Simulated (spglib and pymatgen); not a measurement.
Space group P6/mmm (No. 191); a = 4.9279 Å, b = 4.9279 Å, c = 3.4745 Å, α = 90.00°, β = 90.00°, γ = 120.00°

```csv
atom,site,symmetry,x,y,z
Tb,1a,6/mmm,0.0000,0.0000,0.0000
Cd,2d,-6m2,0.3333,0.6667,0.5000
```

**Question.** Decompose the zone-centre vibrations into irreducible representations and say which are IR or Raman active.

**Answer.** Point group 6/mmm, 3 atoms in the primitive cell, 9 modes. Γ = B1g + E2g + 2A2u + 2E1u. Acoustic: A2u + E1u. IR active: A2u + E1u. Raman active: E2g. Silent: B1g. (Labels as in phonopy's character tables, standard setting.)

**Question.** State what symmetry allows for the dielectric, piezoelectric and elastic tensors.

**Answer.** 
```
Item                                                                                    Value
------------------------  -------------------------------------------------------------------
Point group                                                                             6/mmm
Centre of inversion                                                                       yes
Chiral (Sohncke) group                                                                     no
Spontaneous polarisation                                                            forbidden
Dielectric tensor                                       2 independent; non-zero ε11, ε22, ε33
Piezoelectric tensor                                                                 all zero
Elastic tensor            5 independent; non-zero C11, C12, C13, C22, C23, C33, C44, C55, C66
```

(Cartesian frame: a along x, b in the xy plane; Voigt indices.)

Structure: Materials Project mp-30497, relaxed with DFT. By spglib and pymatgen, symprec 0.01 Å.
